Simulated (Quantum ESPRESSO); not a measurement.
A self-consistent single point of CdS (P3m1, 4 atoms in the cell) with Quantum ESPRESSO.

Method: PBEsol, GBRV 1.5 ultrasoft (PBESOL) pseudopotentials (plane waves; Quantum ESPRESSO).

```xyz
4
Lattice="4.1524 0.0000 0.0000 -2.0762 3.5961 0.0000 0.0000 0.0000 6.7402" Properties=species:S:1:pos:R:3 pbc="T T T"
Cd     2.0762     1.1987     3.4201
Cd     0.0000     2.3974     0.0000
S      2.0762     1.1987     5.9111
S      0.0000     2.3974     2.5410
```

Reference input (self-consistent single point, DFT, PBEsol, plane waves, GBRV 1.5 ultrasoft (PBESOL) pseudopotentials): ecutwfc = 40 Ry; ecutrho = 200 Ry; occupations = smearing; smearing = fermi-dirac; degauss = 0.00147 Ry; potentials = {Cd: cd_pbesol_v1.uspp.F.UPF, S: s_pbesol_v1.4.uspp.F.UPF}; K_POINTS = automatic 3 3 2 0 0 0; conv_thr = 1e-10 Ry. This run's input differs from it in these lines:

```diff
@@ -19,2 +19,3 @@
    degauss = 0.00147,
+   nbnd = 18,
 /
```

Output (repeated stretches shortened):

```
     Self-consistent Calculation

     iteration #  1     ecut=    40.00 Ry     beta= 0.70

 %%%%%%%%%%%%%%%%%%%%%%%%%%%%%%%%%%%%%%%%%%%%%%%%%%%%%%%%%%%%%%%%%%%%%%%%%%%%%%
     Error in routine efermig (1):
     internal error, cannot bracket Ef
 %%%%%%%%%%%%%%%%%%%%%%%%%%%%%%%%%%%%%%%%%%%%%%%%%%%%%%%%%%%%%%%%%%%%%%%%%%%%%%

     stopping ...
```

The program stopped with an error at about iteration 1. 

The starting cell has typed, rounded lattice constants, without a prior relaxation at this level. Its lattice was rescaled by up to half a per cent. One atom was moved a little off its site on purpose.
